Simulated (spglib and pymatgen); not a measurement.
**Si(CN2)2 structure problem**

```
Si(CN2)2
1.0
    6.68438     0.00000     0.00000
    0.00000     6.68438     0.00000
    0.00000     0.00000     6.68438
Si C N
2 4 8
Direct
  0.50000   0.50000   0.50000
  0.00000   0.00000   0.00000
  0.75000   0.25000   0.25000
  0.25000   0.25000   0.75000
  0.25000   0.75000   0.25000
  0.75000   0.75000   0.75000
  0.14554   0.85446   0.14554
  0.64554   0.64554   0.64554
  0.85446   0.14554   0.14554
  0.35446   0.35446   0.64554
  0.14554   0.14554   0.85446
  0.64554   0.35446   0.35446
  0.85446   0.85446   0.85446
  0.35446   0.64554   0.35446
```

Compute the reciprocal basis b1, b2, b3 (a_i·b_j = 2π δ_ij).

rows in 1/Å:
```
0.9400  0.0000  0.0000
0.0000  0.9400  0.0000
0.0000  0.0000  0.9400
```

Zone volume 0.8305 Å⁻³.

How many irreducible k-points remain of a Γ-centred 5×5×5 mesh, with time reversal?

10 of 125.

Give a standard band path and its points in this reciprocal basis.

This is not unique; one that fits is the path of Hinuma et al. (seekpath, lattice type cP2): Γ–X, X–M, M–Γ, Γ–R, R–X, R–M.

| point | k1 | k2 | k3 |
|---|---|---|---|
| Γ | 0.0000 | 0.0000 | 0.0000 |
| X | 0.0000 | 0.5000 | 0.0000 |
| M | 0.5000 | 0.5000 | 0.0000 |
| R | 0.5000 | 0.5000 | 0.5000 |

Structure: Materials Project mp-30160, relaxed with DFT. Worked out with spglib and pymatgen to 0.01 Å.
